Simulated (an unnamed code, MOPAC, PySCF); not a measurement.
Torsion C1–C2–Ge3–O4 in C2H6GeO (SMILES C=[CH][GeH2][OH]); at each angle all else is relaxed with GFN2-xTB, and the levels are single points there.
Geometry at 120° (charge 0, multiplicity 1):
```tsv
atom	x (Å)	y (Å)	z (Å)
C	1.7233	-0.3844	-0.0071
C	0.7281	0.3609	-0.4564
Ge	-1.0395	0.4607	0.3817
O	-1.3688	2.1062	0.8659
H	1.6034	-1.0179	0.8583
H	2.6933	-0.4086	-0.4814
H	0.8821	0.9827	-1.3308
H	-1.1169	-0.4308	1.6022
H	-2.1915	0.2175	-0.5440
H	-0.7234	2.5413	1.4184
```

On the grid 0° to 330°, 60° is the highest and 120° the lowest point at MP2/CBS(cc-pVTZ, cc-pVQZ) + ΔCCSD(T)/cc-pVDZ.

The state reached by PM7 isn't checked; PM7 holds dispersion and hydrogen-bond terms.

Codes used: unnamed code (Gaussian orbitals); MOPAC for PM7 (differences of heats of formation); PySCF for the dispersion terms.

Q: One of these levels gives 2.07 kcal/mol for the energy at 60° less that at 120°. Name it.
(A) PBE-D4/def2-TZVPP
(B) HF/cc-pVTZ
(C) PM7

A: B, HF/cc-pVTZ. The others give 0.15 (PM7), 1.66 (PBE-D4/def2-TZVPP)

The unnamed code is a quantum-chemistry and plane-wave program.
